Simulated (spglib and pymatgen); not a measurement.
K2LiAlH6 in Fm-3m

Space group Fm-3m (No. 225); a = b = c = 7.7607 Å, α = β = γ = 90.00°

| atom | site | symmetry | x | y | z |
|---|---|---|---|---|---|
| K | 8c | -43m | 0.2500 | 0.2500 | 0.2500 |
| Li | 4b | m-3m | 0.5000 | 0.5000 | 0.5000 |
| Al | 4a | m-3m | 0.0000 | 0.0000 | 0.0000 |
| H | 24e | 4m.m | 0.0000 | 0.0000 | 0.2279 |

Q: How many optical modes are there at Γ, of which symmetry, and which show in IR and Raman spectra?

A: Point group m-3m, 10 atoms in the primitive cell, 30 modes. Γ = A1g + Eg + T1g + 2T2g + 5T1u + T2u. Acoustic: T1u. IR active: 4T1u. Raman active: A1g + Eg + 2T2g. Silent: T1g + T2u. (Labels as in phonopy's character tables, standard setting.)

The structure is the DFT-relaxed one (GGA, GGA+U or r2SCAN) of Materials Project entry mp-24411. (spglib and pymatgen; tolerance 0.01 Å.)
